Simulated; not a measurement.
## Si in place of Ge at several sites of Ge(100) slab, H on the bottom face, dimerised (64 atoms)

Aim: make Si in place of Ge at several sites of Ge(100) slab, H on the bottom face, dimerised (64 atoms), relax each, and compare their energies.

Program: an electronic-structure code. Level of theory: Kohn-Sham DFT, LDA, PAW (set soft_1), plane waves. Results are calculated unless marked as measured.

### 1. Set-up

The cell holds 64 atoms: 48 Ge and 16 H. Cell: a = 16.003 Å, b = 8.002 Å, c = 17.956 Å, α = 90.0°, β = 90.0°, γ = 90.0°. It derives from Ge (diamond-structure). Diamond-structure Ge (a = 5.658 Å), (100) slab of 6 atomic planes, 4 x 2 surface cells, H on the broken bonds of the bottom face, 10 Å of vacuum; top atoms paired into dimers, p(2x2) buckling; displaced by a Gaussian of 0.02 Å. Regions: slab, 48 atoms (48 Ge); hydrogen, 16 atoms (16 H). Vacuum lies along c.

What the set-up can't give: The main run has no spin polarisation, so any moments at edges, vacancies or dangling bonds can't form in it. 24 of the 64 atoms are held fixed where they were built.

### 2. Single point at the start

The forces at the start show how far the geometry lies from a minimum of this functional.

input.yaml reads:

```yaml
crystal:
  lattice:
    - [16.00324, 0.0, 0.0]
    - [0.0, 8.00162, 0.0]
    - [0.0, 0.0, 17.95585]
  atoms:
    - { symbol: Ge, position: [0.12606, 0.25051, 0.32667] }
    - { symbol: Ge, position: [5.0e-05, 0.25016, 0.40437] }
    - { symbol: Ge, position: [0.00045, 0.49968, 0.48455] }
    - { symbol: Ge, position: [0.126, 0.00125, 0.5631] }
    - { symbol: Ge, position: [0.12439, 0.2517, 0.64505] }
    - { symbol: Ge, position: [0.00186, 0.35225, 0.71957] }
    - { symbol: Ge, position: [0.12772, 0.74774, 0.32805] }
    - { symbol: Ge, position: [0.00021, 0.75036, 0.40602] }
    - { symbol: Ge, position: [0.99933, 0.00049, 0.48577] }
    - { symbol: Ge, position: [0.12626, 0.50447, 0.56279] }
    - { symbol: Ge, position: [0.12633, 0.75041, 0.6448] }
    - { symbol: Ge, position: [0.00325, 0.65147, 0.6825] }
    - { symbol: Ge, position: [0.37787, 0.25327, 0.3258] }
    - { symbol: Ge, position: [0.25039, 0.24606, 0.40711] }
    - { symbol: Ge, position: [0.25153, 0.49591, 0.48665] }
    - { symbol: Ge, position: [0.37815, 0.99952, 0.56422] }
    - { symbol: Ge, position: [0.37582, 0.24946, 0.64435] }
    - { symbol: Ge, position: [0.25197, 0.34808, 0.68354] }
    - { symbol: Ge, position: [0.37836, 0.75067, 0.32814] }
    - { symbol: Ge, position: [0.25261, 0.75212, 0.40553] }
    - { symbol: Ge, position: [0.2531, 0.00117, 0.48445] }
    - { symbol: Ge, position: [0.3766, 0.4995, 0.56255] }
    - { symbol: Ge, position: [0.37642, 0.74472, 0.64275] }
    - { symbol: Ge, position: [0.24982, 0.65029, 0.7209] }
    - { symbol: Ge, position: [0.62628, 0.24782, 0.32618] }
    - { symbol: Ge, position: [0.50126, 0.25063, 0.4067] }
    - { symbol: Ge, position: [0.50227, 0.49564, 0.48562] }
    - { symbol: Ge, position: [0.62538, 0.999, 0.56299] }
    - { symbol: Ge, position: [0.62482, 0.24712, 0.64333] }
    - { symbol: Ge, position: [0.50086, 0.35063, 0.72178] }
    - { symbol: Ge, position: [0.6268, 0.74806, 0.32693] }
    - { symbol: Ge, position: [0.5036, 0.75078, 0.40612] }
    - { symbol: Ge, position: [0.50199, 0.00094, 0.48517] }
    - { symbol: Ge, position: [0.62849, 0.50147, 0.56344] }
    - { symbol: Ge, position: [0.62735, 0.74812, 0.64174] }
    - { symbol: Ge, position: [0.50181, 0.65113, 0.6821] }
    - { symbol: Ge, position: [0.87547, 0.24592, 0.32696] }
    - { symbol: Ge, position: [0.75158, 0.25005, 0.40644] }
    - { symbol: Ge, position: [0.75129, 0.50439, 0.48475] }
    - { symbol: Ge, position: [0.87576, 0.99506, 0.5663] }
    - { symbol: Ge, position: [0.87783, 0.24803, 0.64335] }
    - { symbol: Ge, position: [0.75123, 0.35041, 0.68398] }
    - { symbol: Ge, position: [0.87722, 0.74438, 0.32816] }
    - { symbol: Ge, position: [0.75237, 0.74802, 0.4054] }
    - { symbol: Ge, position: [0.75063, 0.00148, 0.48657] }
    - { symbol: Ge, position: [0.87586, 0.49709, 0.56401] }
    - { symbol: Ge, position: [0.87671, 0.75176, 0.64238] }
    - { symbol: Ge, position: [0.75104, 0.6551, 0.72218] }
    - { symbol: H, position: [0.12674, 0.09339, 0.27773] }
    - { symbol: H, position: [0.12565, 0.40376, 0.27862] }
    - { symbol: H, position: [0.12799, 0.90915, 0.28015] }
    - { symbol: H, position: [0.12791, 0.59238, 0.277] }
    - { symbol: H, position: [0.37802, 0.0979, 0.27814] }
    - { symbol: H, position: [0.37393, 0.4025, 0.27774] }
    - { symbol: H, position: [0.37661, 0.90406, 0.27772] }
    - { symbol: H, position: [0.37639, 0.58931, 0.27975] }
    - { symbol: H, position: [0.62459, 0.09229, 0.27884] }
    - { symbol: H, position: [0.62615, 0.4088, 0.27974] }
    - { symbol: H, position: [0.62628, 0.90332, 0.27794] }
    - { symbol: H, position: [0.6306, 0.59536, 0.27841] }
    - { symbol: H, position: [0.87511, 0.09533, 0.279] }
    - { symbol: H, position: [0.87346, 0.40538, 0.27801] }
    - { symbol: H, position: [0.87516, 0.90082, 0.2818] }
    - { symbol: H, position: [0.87623, 0.59492, 0.28067] }
kpoints:
  mp_grid: { grid: [1, 2, 1] }
hamiltonian:
  xc: lda
  pseudopotentials: { kind: paw, paw: { folder: soft_1 }, xc_functional: pbe }
scf:
  occupations: { method: fermi_dirac, width: 0.025 }
output:
  forces: true
```

Launch:

```
dft run input.yaml --threads 16 --pin off --max-ram 31232MiB --backend cpu --events-out ev --progress --plain --runs-dir out
```

Numbers of over 12 decimals in the logs are rounded to 6 here.

Log:

```text
[...]
Pseudopotentials: kind: paw
Pseudopotential: Ge, paw, valence charge 14, recommended cutoff 420 eV (normal), soft_1/Ge.paw
Pseudopotential: H, paw, valence charge 1, recommended cutoff 420 eV (normal), soft_1/H.paw
[... 3 lines on functional and potentials left out ...]
Crystal: 64 atoms, lattice volume = 2299.280 Å³
Basis set: ecut = 420 eV, 44931 PW (Γ)
Bands: 408, of which v1, the nominal top of the filled ones, is band 344 counted from 1 (343 counted from 0)
Symmetry: 1 space group operations
Space group: P1 (ITA 1), of the structure as read, at distance tolerance 1.3e-4 Å
k-points: 2
[... 6 lines on functional and potentials left out ...]
Initial density: superposition of atomic densities (neutral atoms: chi_scale 0, normalization atom)
Initial wavefunctions: pseudopotential atomic-orbital guess
[...]
SCF iter   1: F=—  HF=-202594.870389 eV  |F-HF|=—  |Δ(HF+E_count)|=         —  Δρ=3.19e-2  dr2=2.58e1  ethr=3.10e-3  ⟨swp⟩=6.0  Hψ=2969  notcnv=0  defer=26
preconditioner: auto → LDOS  [metal: Δε(μ)=0.010 eV  Ē_g=21.840 eV  σ=0.025 eV  W_gap=0.10  n_scr=422 (ndim 8)  ℏωp=20.3 eV  f_vac=0.446  D(μ)=30.09/eV (n_scr^D=132)  β→1.0]
SCF iter   2: F=—  HF=-202587.701297 eV  |F-HF|=—  |Δ(HF+E_count)|=    7.17e0  Δρ=9.20e-3  dr2=2.90e0  ethr=3.10e-3  ⟨swp⟩=3.0  Hψ=1165  notcnv=0  defer=118
SCF iter   3: F=—  HF=-202587.079693 eV  |F-HF|=—  |Δ(HF+E_count)|=   6.22e-1  Δρ=3.21e-3  dr2=8.55e-1  ethr=4.22e-4  ⟨swp⟩=3.0  Hψ=1676  notcnv=0  defer=117
SCF iter   4: F=—  HF=-202586.892139 eV  |F-HF|=—  |Δ(HF+E_count)|=   1.88e-1  Δρ=1.16e-3  dr2=2.31e-1  ethr=1.24e-4  ⟨swp⟩=3.0  Hψ=1435  notcnv=0  defer=99
automatic band count: iteration 4 solves 399 bands in place of 408: the levels show a gap, and the empty bands left out lie too high to hold charge; the band table lists the bands solved (type scf.n_extra_bands for more)
SCF iter   5: F=—  HF=-202586.865741 eV  |F-HF|=—  |Δ(HF+E_count)|=   2.64e-2  Δρ=7.80e-4  dr2=7.15e-2  ethr=3.36e-5  ⟨swp⟩=7.0  Hψ=1943  notcnv=0  defer=118
automatic band count: iteration 5 solves 408 bands in place of 399: the levels no longer show a gap clear of their residuals, so the SCF keeps every band
SCF iter   6: F=—  HF=-202586.854615 eV  |F-HF|=—  |Δ(HF+E_count)|=   1.11e-2  Δρ=4.06e-4  dr2=2.31e-2  ethr=1.04e-5  ⟨swp⟩=2.0  Hψ=1081  notcnv=0  defer=118
SCF iter   7: F=—  HF=-202586.851851 eV  |F-HF|=—  |Δ(HF+E_count)|=   2.76e-3  Δρ=2.35e-4  dr2=5.83e-3  ethr=3.36e-6  ⟨swp⟩=2.0  Hψ=844  notcnv=0  defer=118
[...]
SCF iter  14: F=—  HF=-202586.851124 eV  |F-HF|=—  |Δ(HF+E_count)|=   4.14e-8  Δρ=1.34e-6  dr2=1.50e-7  ethr=6.60e-11  ⟨swp⟩=2.0  Hψ=956  notcnv=0  defer=118
SCF iter  15: F=-202586.851124 eV  HF=-202586.851124 eV  |F-HF|=3.90e-8  |Δ(HF+E_count)|=   1.44e-8  Δρ=7.78e-7  dr2=4.88e-8  ethr=1.45e-11  ⟨swp⟩=4.0  Hψ=2248  notcnv=0
SCF 1 converged in 15 iterations: F = -202586.851124 eV  dr2 = 4.88e-8
[...]
SCF converged after 15 iterations
Free energy (F): -202586.851124 eV
Harris-Foulkes:  -202586.851124 eV  (|F-HF|=3.90e-8)
Internal energy: -202586.801704 eV  (E = F + TS)
E sigma→0 (E₀):  -202586.826414 eV
Entropy (-TS):   -0.049420 eV (-0.772 meV/atom)
Fermi energy:    1.297027 eV
--- Per-component energies (eV) ---
[...]
Σ components = -202586.851124   (vs F -202586.851124, Δ=0.00e0)
--- Forces (eV/Å), atoms counted from 1 ---
  atom   1  Ge    -0.02643041    -0.57886467     0.97407240
  atom   2  Ge     0.13631049     0.03824233     0.09214440
  atom   3  Ge     0.01909566    -0.20124352    -0.14184314
  atom   4  Ge     0.05430085     0.00407785     0.29552503
[...]
atom  64  H      0.01733252    -0.83265674    -0.70050511
  max |Σ_I F_I| component: 1.79e-3 eV/Å
```

It took 22 s on 16 threads of Arm Neoverse V1, shared host; peak memory 8 GiB.

The r.m.s. force at the start is 0.47 eV/Å.

### 3. Relaxation

The atoms are relaxed in the fixed cell, aiming at the force tolerance of the input.

input.yaml reads:

```yaml
crystal:
  lattice:
    - [16.00324, 0.0, 0.0]
    - [0.0, 8.00162, 0.0]
    - [0.0, 0.0, 17.95585]
  atoms:
    [... the 64 atom lines of step 2 ...]
kpoints:
  mp_grid: { grid: [1, 2, 1] }
hamiltonian:
  xc: lda
  pseudopotentials: { kind: paw, paw: { folder: soft_1 }, xc_functional: pbe }
scf:
  occupations: { method: fermi_dirac, width: 0.025 }
output:
  forces: true
relax:
  f_tol: 0.05
  max_steps: 120
  constraints:
    - { sites: [0, 6, 12, 18, 24, 30, 36, 42, 48, 49, 50, 51, 52, 53, 54, 55, 56, 57, 58, 59, 60, 61, 62, 63], fix: xyz }
```

Log:

```text
[...]
Crystal: 64 atoms, lattice volume = 2299.280 Å³
Basis set: ecut = 420 eV, 44931 PW (Γ)
Bands: 413, of which v1, the nominal top of the filled ones, is band 344 counted from 1 (343 counted from 0)
Symmetry: 1 space group operations
[...]
k-points: 2
[...]
SCF iter   1: F=—  HF=-202594.870306 eV  |F-HF|=—  |Δ(HF+E_count)|=         —  Δρ=3.19e-2  dr2=2.58e1  ethr=3.10e-3  ⟨swp⟩=6.0  Hψ=3028  notcnv=0  defer=29
[...]
SCF iter   9: F=—  HF=-202586.851148 eV  |F-HF|=—  |Δ(HF+E_count)|=   1.03e-4  Δρ=5.71e-5  dr2=2.16e-4  ethr=1.85e-7  ⟨swp⟩=2.0  Hψ=900  notcnv=0  defer=128
SCF iter  10: F=-202586.851091 eV  HF=-202586.851131 eV  |F-HF|=3.95e-5  |Δ(HF+E_count)|=   1.74e-5  Δρ=2.76e-5  dr2=4.66e-5  ethr=9.08e-9  ⟨swp⟩=3.0  Hψ=2812  notcnv=0
SCF 1 converged in 10 iterations: F = -202586.851091 eV  dr2 = 4.66e-5
[...]
relax step   1: F+E_penalty+E_count = -202586.85109135 eV  Δ(F+E_penalty+E_count) = +0.000e0 eV  max|allowed force component| = 1.773e0 eV/Å  Δτ_max = 0.0000 Å  (10 SCF iters, dr2 threshold 6.25e-5 eV, accepted)
[...]
relax step   2: F+E_penalty+E_count = -202588.19028080 eV  Δ(F+E_penalty+E_count) = -1.339e0 eV  max|allowed force component| = 6.852e-1 eV/Å  Δτ_max = 0.1939 Å  (8 SCF iters, dr2 threshold 1.00e-4 eV, accepted)
[...]
relax step   3: F+E_penalty+E_count = -202588.20484713 eV  Δ(F+E_penalty+E_count) = -1.457e-2 eV  max|allowed force component| = 5.128e-1 eV/Å  Δτ_max = 0.2000 Å  (7 SCF iters, dr2 threshold 2.93e-5 eV, accepted)
relax step   4: F+E_penalty+E_count = -202588.51109629 eV  Δ(F+E_penalty+E_count) = -3.062e-1 eV  max|allowed force component| = 2.879e-1 eV/Å  Δτ_max = 0.2000 Å  (6 SCF iters, dr2 threshold 3.93e-5 eV, accepted)
relax step   5: F+E_penalty+E_count = -202588.54041585 eV  Δ(F+E_penalty+E_count) = -2.932e-2 eV  max|allowed force component| = 3.191e-1 eV/Å  Δτ_max = 0.2000 Å  (9 SCF iters, dr2 threshold 2.61e-5 eV, accepted)
relax step   6: F+E_penalty+E_count = -202588.65699704 eV  Δ(F+E_penalty+E_count) = -1.166e-1 eV  max|allowed force component| = 7.025e-2 eV/Å  Δτ_max = 0.1255 Å  (7 SCF iters, dr2 threshold 3.21e-5 eV, accepted)
[...]
relax step   7: F+E_penalty+E_count = -202588.66484263 eV  Δ(F+E_penalty+E_count) = -7.846e-3 eV  max|allowed force component| = 3.508e-2 eV/Å  Δτ_max = 0.0270 Å  (9 SCF iters, accepted)
SCF converged after 9 iterations
Free energy (F): -202588.664843 eV
[...]
Internal energy: -202588.664782 eV  (E = F + TS)
E sigma→0 (E₀):  -202588.664812 eV
Entropy (-TS):   -0.000061 eV (-0.001 meV/atom)
Fermi energy:    1.440514 eV
[...]
Σ components = -202588.664843   (vs F -202588.664843, Δ=0.00e0)
--- Forces (eV/Å), atoms counted from 1 ---
  atom   1  Ge     0.07162499    -0.63056348     0.56012705
  atom   2  Ge    -0.01631884    -0.00328176    -0.00295671
  atom   3  Ge     0.00053291    -0.01772035    -0.00157443
  atom   4  Ge    -0.01820663    -0.00444966     0.00547207
[...]
atom  64  H     -0.06507651    -0.82089646    -0.72318223
  max |Σ_I F_I| component: 1.23e-3 eV/Å
--- Relaxed structure (7 steps of the walk, 7 accepted, 0 SCFs on fresh bases) ---
  F+E_penalty+E_count = -202588.66484263 eV   max|allowed force component| = 3.508e-2 eV/Å
  atoms:
    - { symbol: Ge, position: [0.12606, 0.25051, 0.32667] }
    - { symbol: Ge, position: [0.00075241, 0.236680, 0.402337] }
    - { symbol: Ge, position: [0.0098831, 0.487166, 0.475270] }
    - { symbol: Ge, position: [0.122372, -0.00149505, 0.563219] }
[...]
- { symbol: H, position: [0.87623, 0.59492, 0.28067] }
```

It took 98 s on 16 threads; peak memory 8.1 GiB; 25 min of CPU time.

The relaxation converged after 7 steps, 1.81 eV below its start, with a largest force component of 0.035 eV/Å on the free atoms.

### 4. Single point at the relaxed geometry

The electronic structure is read at the final geometry, in a run of its own.

input.yaml reads:

```yaml
crystal:
  lattice:
    - [16.00324, 0.0, 0.0]
    - [0.0, 8.00162, 0.0]
    - [0.0, 0.0, 17.95585]
  atoms:
    - { symbol: Ge, position: [0.12606, 0.25051, 0.32667] }
    - { symbol: Ge, position: [0.00075, 0.23668, 0.40234] }
    - { symbol: Ge, position: [0.00988, 0.48717, 0.47527] }
    - { symbol: Ge, position: [0.12237, 0.9985, 0.56322] }
    - { symbol: Ge, position: [0.10509, 0.25148, 0.64077] }
    - { symbol: Ge, position: [0.98637, 0.32913, 0.72467] }
    [... 52 atom lines left out ...]
    - { symbol: H, position: [0.62628, 0.90332, 0.27794] }
    - { symbol: H, position: [0.6306, 0.59536, 0.27841] }
    - { symbol: H, position: [0.87511, 0.09533, 0.279] }
    - { symbol: H, position: [0.87346, 0.40538, 0.27801] }
    - { symbol: H, position: [0.87516, 0.90082, 0.2818] }
    - { symbol: H, position: [0.87623, 0.59492, 0.28067] }
kpoints:
  mp_grid: { grid: [1, 2, 1] }
hamiltonian:
  xc: lda
  pseudopotentials: { kind: paw, paw: { folder: soft_1 }, xc_functional: pbe }
scf:
  occupations: { method: fermi_dirac, width: 0.025 }
output:
  forces: true
  populations: intrinsic
  dos:
    method: { smearing: { sigma: 0.1 } }
    de: 0.1
    projected:
      site_lists:
        Ge: [Ge]
        H: [H]
        slab: [0, 1, 2, 3, 4, 5, 6, 7, 8, 9, 10, 11, 12, 13, 14, 15, 16, 17, 18, 19, 20, 21, 22, 23, 24, 25, 26, 27, 28, 29, 30, 31, 32, 33, 34, 35, 36, 37, 38, 39, 40, 41, 42, 43, 44, 45, 46, 47]
        hydrogen: [48, 49, 50, 51, 52, 53, 54, 55, 56, 57, 58, 59, 60, 61, 62, 63]
  eigenvalues: true
  write_density: true
  write_potential: true
  volumetric_format: npy
  elf: true
```

Log:

```text
[...]
Crystal: 64 atoms, lattice volume = 2299.280 Å³
Basis set: ecut = 420 eV, 44931 PW (Γ)
Bands: 413, of which v1, the nominal top of the filled ones, is band 344 counted from 1 (343 counted from 0)
Symmetry: 1 space group operations
[...]
k-points: 2
[...]
SCF iter   1: F=—  HF=-202596.682036 eV  |F-HF|=—  |Δ(HF+E_count)|=         —  Δρ=3.19e-2  dr2=2.54e1  ethr=3.10e-3  ⟨swp⟩=6.0  Hψ=3023  notcnv=0  defer=31
[...]
SCF iter  13: F=-202588.664847 eV  HF=-202588.664847 eV  |F-HF|=3.09e-8  |Δ(HF+E_count)|=   9.14e-8  Δρ=1.50e-6  dr2=6.78e-8  ethr=1.45e-11  ⟨swp⟩=16.0  Hψ=6481  notcnv=0
SCF 1 converged in 13 iterations: F = -202588.664847 eV  dr2 = 6.78e-8
[...]
WARN: The output density's exchange-correlation potential varies sharply where the density is thin. Do not read a vacuum level from v_tot or v_xc, or from such a field of the output density. On a cell that repeats whose density bears no net charge and no dipole along the vacuum's axis use v_es (v_loc + v_h of the components); [...]
SCF converged after 13 iterations
Free energy (F): -202588.664847 eV
[...]
Internal energy: -202588.664786 eV  (E = F + TS)
E sigma→0 (E₀):  -202588.664817 eV
Entropy (-TS):   -0.000061 eV (-0.001 meV/atom)
Fermi energy:    1.440473 eV
[...]
--- Forces (eV/Å), atoms counted from 1 ---
  atom   1  Ge     0.07093630    -0.63055698     0.56012879
  atom   2  Ge    -0.01597132    -0.00311951    -0.00360411
  atom   3  Ge     0.00121696    -0.01781297    -0.00183134
  atom   4  Ge    -0.01857595    -0.00387661     0.00518310
  atom   5  Ge     0.00727703     0.00673909    -0.00241518
  atom   6  Ge    -0.00026233    -0.01311912     0.00758501
  atom   7  Ge    -0.05207070     0.30787406    -0.10517149
  atom   8  Ge    -0.00028350     0.00455289    -0.00216029
  atom   9  Ge     0.00902033    -0.00504192     0.00297381
  atom  10  Ge     0.00904751     0.01160347     0.01820688
  atom  11  Ge    -0.00271112    -0.01882269     0.00541630
  atom  12  Ge     0.01201235     0.02256232    -0.03469629
  atom  13  Ge    -0.16055023    -0.86575908     0.97567414
  atom  14  Ge    -0.00098795    -0.00162035    -0.00344637
[...]
atom  63  H      0.13150433     0.28461756    -0.40051718
  atom  64  H     -0.06507515    -0.82089040    -0.72316634
  max |Σ_I F_I| component: 1.39e-3 eV/Å
--- Band table (eV) ---
[...]
--- intrinsic populations: 64 sites ---
  site symbol       q [e]
     0     Ge     13.9590
     1     Ge     14.0254
     2     Ge     13.9829
[...]
63      H      1.0044
  spilling = 0.000000 (of n_electrons = 688.000000)
```

Wall time 37 s (16 threads); peak memory 8.1 GiB.

The program notes that the exchange-correlation potential is rough where the density is thin.

The longest force on a free atom is 0.043 eV/Å; the force values below include the held atoms.

The run gave:

```
free energy                                      : -202588.6648 eV
free energy per atom                             : -3165.4479 eV/atom
SCF cycles                                       : 13
r.m.s. force component                           : 0.2408 eV/Å
longest force                                    : 1.388 eV/Å
Fermi energy                                     : 1.44 eV
gap (highest filled to lowest empty level) : 0.4566 eV
```

(Part 1 of 3 ends here.)

[Logs are printed without paths, hosts, clocks, repeated set-up lines and the standing remarks that a program may print on its own settings, such as how far it seeks lower states.]

[Hosts, paths, dates, database ids (printed as entryN), source tags and the programs' standing remarks are cut or masked in the printed files.]
